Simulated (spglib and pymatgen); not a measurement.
Simulated powder pattern, Cu Kα, λ = 1.54184 Å (kinematic, ideal powder, no thermal factors, no anomalous dispersion; the 14 strongest lines at most, above 1 %, up to 2θ = 90°):

```tsv
2θ (°)	I/Imax (%)
15.05	100
18.15	94
18.44	78
23.57	59
30.38	93
33.41	60
33.68	93
34.71	43
36.74	33
37.38	38
38.46	37
52.80	41
56.11	37
59.09	29
```

Problem. To which candidate does the pattern belong?
(A) Cu2PHO5, Pnnm (No. 58), a = 8.1357 Å, b = 8.5225 Å, c = 5.9666 Å, α = β = γ = 90.00°
(B) CoCuP2O7, P1 (No. 1), a = 4.5936 Å, b = 5.3734 Å, c = 5.3901 Å, α = 101.32°, β = 101.00°, γ = 101.03°
(C) RbP2H5O8, C2/c (No. 15), a = 10.5399 Å, b = 7.7668 Å, c = 9.6642 Å, α = γ = 90.00°, β = 100.65°

Solution. A, Cu2PHO5, Pnnm (No. 58), a = 8.1357 Å, b = 8.5225 Å, c = 5.9666 Å, α = β = γ = 90.00°

Other candidates: RbP2H5O8, DFT-relaxed, Materials Project mp-1199511; CoCuP2O7, DFT-relaxed, Materials Project mp-21403.

The structure is the DFT-relaxed one (GGA, GGA+U or r2SCAN) of Materials Project entry mp-510654. By spglib and pymatgen, symprec 0.01 Å.
